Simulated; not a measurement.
**Input and output of a self-consistent single point for ZrP2 (P1, 12 atoms in the cell) (unnamed code)**

Method of the run: LDA (PW92), default PAW files made with PBE (plane waves; the unnamed code).

Input as run:

Input for the unnamed code:
```yaml
crystal:
  lattice:
    - [6.505000, 0.000000, 0.000000]
    - [0.000000, 3.516900, 0.000000]
    - [0.000000, 0.000000, 8.757000]
  atoms:
    - { symbol: Zr, position_ang: [1.901392, 0.917218, 1.433162] }
    - { symbol: Zr, position_ang: [1.421531, 2.627065, 5.847355] }
    - { symbol: Zr, position_ang: [5.111551, 0.845192, 2.966802] }
    - { symbol: Zr, position_ang: [4.697963, 2.675661, 7.307988] }
    - { symbol: P, position_ang: [5.870502, 0.859981, 5.706429] }
    - { symbol: P, position_ang: [3.775996, 2.597217, 1.215594] }
    - { symbol: P, position_ang: [2.616096, 0.859073, 7.479476] }
    - { symbol: P, position_ang: [0.627570, 2.625960, 3.133368] }
    - { symbol: P, position_ang: [5.870210, 0.907030, 0.397795] }
    - { symbol: P, position_ang: [3.942043, 2.656054, 4.620298] }
    - { symbol: P, position_ang: [2.530009, 0.863276, 4.019279] }
    - { symbol: P, position_ang: [0.665130, 2.667674, 8.414452] }
basis:
  ecutwfc: 420.0 eV
kpoints:
  mp_grid: { grid: [4, 6, 3] }
hamiltonian:
  xc: lda
  pseudopotentials: { kind: paw }
scf:
  occupations: { method: cold, width: 0.05 eV }
output:
  forces: true
  eigenvalues: true
  stress: true
```

Output, abridged:

```
WARN dft: RAYON_NUM_THREADS=1 ignored (pool sized by the plan → 1); use --threads N
Pseudopotentials: kind: paw
Pseudopotential: Zr, paw, valence charge 12
Pseudopotential: P, paw, valence charge 5
Crystal: 12 atoms, lattice volume = 200.338 Å³
Basis set: ecut = 420 eV, 3903 PW (Γ)
Bands: 56, of which v1, the nominal top of the filled ones, is band 44 counted from 1 (43 counted from 0)
Symmetry: 1 space group operations
Space group: P1 (ITA 1), of the structure as read, at distance tolerance 5.9e-5 Å
k-points: 38 of 72 (time reversal used)
PAW frozen core: Zr, regenerated for the run's functional, and the local potential with it
PAW frozen core: P, regenerated for the run's functional, and the local potential with it
Initial density: superposition of atomic densities (neutral atoms: chi_scale 0, normalization atom), corrected by the library's trained network
Initial wavefunctions: pseudopotential atomic-orbital guess
Eigensolver: davidson
Functional: x = slater, c = lda
SCF iter   1: F=—  HF=-22130.503511 eV  |F-HF|=—  |Δ(HF+E_count)|=         —  Δρ=6.31e-3  dr2=5.40e-2  ethr=1.77e-3  ⟨swp⟩=7.3  Hψ=9832  notcnv=0  defer=6
all-band conjugate gradients solve this SCF's bands
preconditioner: auto → Resta (q_TF=auto, 2.379 Å⁻¹)
SCF iter   2: F=—  HF=-22130.495429 eV  |F-HF|=—  |Δ(HF+E_count)|=   8.08e-3  S|Δr|=    0.00e0  Δρ=3.36e-3  dr2=1.16e-2  ethr=6.14e-5  ⟨swp⟩=2.2  Hψ=3092  notcnv=0  defer=72
preconditioner: auto → Kerker (q_TF=auto, 2.379 Å⁻¹)
SCF iter   3: F=—  HF=-22130.494380 eV  |F-HF|=—  |Δ(HF+E_count)|=   1.05e-3  S|Δr|=    0.00e0  Δρ=7.45e-4  dr2=8.33e-4  ethr=1.32e-5  ⟨swp⟩=2.8  Hψ=3057  notcnv=0  defer=72
SCF iter   4: F=—  HF=-22130.494296 eV  |F-HF|=—  |Δ(HF+E_count)|=   8.41e-5  S|Δr|=    0.00e0  Δρ=1.30e-4  dr2=4.86e-5  ethr=9.47e-7  ⟨swp⟩=2.8  Hψ=3323  notcnv=0  defer=72
SCF iter   5: F=—  HF=-22130.494284 eV  |F-HF|=—  |Δ(HF+E_count)|=   1.23e-5  S|Δr|=    0.00e0  Δρ=2.32e-5  dr2=2.23e-6  ethr=5.52e-8  ⟨swp⟩=2.6  Hψ=3264  notcnv=0  defer=72
SCF iter   6: F=—  HF=-22130.494284 eV  |F-HF|=—  |Δ(HF+E_count)|=   3.41e-7  S|Δr|=    0.00e0  Δρ=7.02e-6  dr2=2.64e-7  ethr=2.53e-9  ⟨swp⟩=2.4  Hψ=2788  notcnv=0  defer=72
SCF iter   7: F=-22130.494284 eV  HF=-22130.494284 eV  |F-HF|=1.12e-8  |Δ(HF+E_count)|=   4.34e-8  S|Δr|=    0.00e0  Δρ=1.76e-6  dr2=1.47e-8  ethr=1.14e-10  ⟨swp⟩=10.9  Hψ=8851  notcnv=0
SCF 1 converged in 7 iterations: F = -22130.494284 eV  dr2 = 1.47e-8
SCF converged after 7 iterations
Stability not checked (fill_not_monotonic)
Free energy (F): -22130.494284 eV
Harris-Foulkes:  -22130.494284 eV  (|F-HF|=1.12e-8)
Internal energy: -22130.494640 eV  (E = F + TS)
E sigma→0 (E₀):  -22130.494402 eV
Entropy (-TS):   0.000357 eV (0.030 meV/atom)
Fermi energy:    12.730752 eV
Step filling:    the computed levels leave a gap of 0.0235 eV = 0.5 smearing widths
--- Per-component energies (eV) ---
  E_band       = -228.336799
  E_kinetic    = 1914.257959
  E_local      = -3013.539588  (includes V_loc(G=0)·N_el)
  E_nonlocal   = 613.003551
  E_hartree    = 961.325390
  E_xc         = -1143.644181
  E_vxc        = -1265.601422  (∫ρ·V_xc dr)
  E_paw        = -15715.988962  (= ΣΔE_a)
  E_vpaw       = -399.108317  (= ΣTr[D̂ρ^β])
  E_aug_tail   = 0.000113  (compensation charges beyond the density's cutoff)
  E_ewald      = -5748.329338
  E_core_change = 2.420416  (= ΣΔE_core)
  E_smearing   = 0.000357  (= −TS)
  E_closure    = 0.000000  (closes the sum)
  Σ components = -22130.494284   (vs F -22130.494284, Δ=0.00e0)
--- Forces (eV/Å), atoms counted from 1 ---
  atom   1  Zr    -1.35984029    -0.57013790    -0.20078222
  atom   2  Zr     0.11707207    -0.08502220    -0.56951241
  atom   3  Zr    -0.40799317     0.28189033    -0.36293685
  atom   4  Zr    -0.44976722    -0.49979467     0.30334213
  atom   5  P      0.27927966     0.29779879    -0.49592957
  atom   6  P      1.33097138     0.48181889     0.26748585
  atom   7  P      0.26296891     0.23624458     0.10211460
  atom   8  P      0.22596923     0.11013960    -0.01760179
  atom   9  P     -0.55784209    -0.04122679    -0.35510152
  atom  10  P      0.08085712    -0.27703734     1.06724674
  atom  11  P     -0.09887779     0.07273333     0.00599879
  atom  12  P      0.57720558    -0.00741502     0.25569866
  max |Σ_I F_I| component: 2.24e-5 eV/Å
--- Stress (GPa, compression-positive) ---
       -4.413581       0.536414      -0.520473
        0.536414      -4.549907      -0.409009
       -0.520473      -0.409009      -5.531311
  P = ⅓ Tr σ = -4.8316 GPa (-48.316 kbar)
  The stress holds the Pulay correction. Without it, at fixed plane waves, as pw.x and ABINIT print it: P = -4.8833 GPa
--- Band table (eV; the first three rows and the last of 38) ---
  k-point 0: bands = ["-36.2790", "-36.2595", "-36.2379", "-36.1392", "-14.5549", "-14.5298", "-14.4768", "-14.4577", "-14.4209", "-14.3544", "-14.3077", "-14.2736", "-14.2714", "-14.2480", "-14.2210", "-14.1588", "-1.7356", "-1.0714", "1.5763", [...]
  k-point 1: bands = ["-36.2790", "-36.2595", "-36.2379", "-36.1392", "-14.5495", "-14.5351", "-14.4758", "-14.4551", "-14.4201", "-14.3602", "-14.3054", "-14.2749", "-14.2714", "-14.2481", "-14.2210", "-14.1588", "-1.5919", "-1.2566", "1.5968", [...]
  k-point 2: bands = ["-36.2749", "-36.2554", "-36.2339", "-36.1350", "-14.5431", "-14.5208", "-14.4674", "-14.4469", "-14.4111", "-14.3478", "-14.3370", "-14.3156", "-14.2994", "-14.2840", "-14.2664", "-14.2249", "-1.4157", "-0.8006", "1.8027", [...]
  k-point 37: bands = ["-36.2624", "-36.2406", "-36.2242", "-36.1228", "-14.5286", "-14.5003", "-14.4889", "-14.4836", "-14.4788", "-14.4631", "-14.4253", "-14.4149", "-14.3355", "-14.3175", "-14.3146", "-14.2595", "1.0747", "1.1137", "1.1604", [...]
```

The run converged in 7 iterations.

The starting cell comes from a database of published, mostly measured structures (it also holds non-ambient and calculated ones), without a prior relaxation at this level. Its atoms were displaced at random from the sites of space group no. 62. With a pressure of about -5 GPa the cell is away from its equilibrium volume at this level. Forces in this geometry exceed 1 eV/Å. The unnamed code's pressure includes its estimate of the finite-basis (Pulay) stress.

Cost on one core of a shared machine: roughly 40 s.
